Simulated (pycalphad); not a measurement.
An equivalent pycalphad script:

```python
from pycalphad import Database, equilibrium, calculate, variables as v
import numpy as np
db = Database('COST507.tdb')
comps = ['SN', 'AL', 'VA']
phases = ['BCT_A5', 'FCC_A1', 'LIQUID']
eq = equilibrium(db, comps, phases, {v.X('AL'): 0.11, v.T: np.arange(1600, 349, -25), v.P: 101325, v.N: 1}, output=['HM', 'SM'])
```

Source of the numbers: pycalphad with the COST 507 light-alloy database (1999); pressure 1 atm. The data set is of 1999 and partly superseded. Amounts are mole fractions of atoms.

Results at three of the temperatures:

```
T = 1175.00 K, P = 101325 Pa, N = 1 mol of atoms
G = -89226 J/mol, H = 34015 J/mol, S = 104.89 J/(mol K)  (SER reference)
chemical potentials (J/mol): Sn -91567, Al -70281
phase             fraction      x(Sn)      x(Al)
LIQUID              1.0000     0.8900     0.1100
```

```
T = 825.00 K, P = 101325 Pa, N = 1 mol of atoms
G = -54194 J/mol, H = 23939 J/mol, S = 94.71 J/(mol K)  (SER reference)
chemical potentials (J/mol): Sn -56331, Al -36897
phase             fraction      x(Sn)      x(Al)
LIQUID              1.0000     0.8900     0.1100
```

```
T = 550.00 K, P = 101325 Pa, N = 1 mol of atoms
G = -29830 J/mol, H = 14254 J/mol, S = 80.15 J/(mol K)  (SER reference)
chemical potentials (J/mol): Sn -31327, Al -17722
phase             fraction      x(Sn)      x(Al)
LIQUID              0.9221     0.9652     0.0348
FCC_A1              0.0779   9.61e-05     0.9999
```

Changes of the phase set, refined by bisection:

| T (K) | phases above | phases below |
|---|---|---|
| 666.5 | liquid | fcc + liquid |
| 502.4 | fcc + liquid | bct (Sn) + fcc |

FCC_A1 is fcc.
